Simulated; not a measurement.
Input:
A basis named .json is the Basis Set Exchange file of that set.

Input for the program:
```yaml
crystal:
  periodic: [false, false, false]
  atoms:
    - {symbol: F, position_ang: [1.52215281, -0.02449207, 0.02666782]}
    - {symbol: Si, position_ang: [0.00000000, 0.00000000, 0.00000000]}
    - {symbol: F, position_ang: [-0.73994970, 1.33066329, -0.00835788]}
    - {symbol: F, position_ang: [-0.78220311, -1.30617122, -0.01830993]}
basis:
  gaussian:
    orbitals: aug-cc-pV_D+d_Z.json
total_charge: 1
magnetization: {spin_polarized: false}
correlation: {method: ccsd_t, electrons: outside_noble_gas}
output: {forces: true}
```

Q: Which total energy does the run end on?

A: -587.81803 Eh (CCSD(T)/aug-cc-pV(D+d)Z). The basis has 101 functions. The run takes about 70 core-seconds (a rough figure).
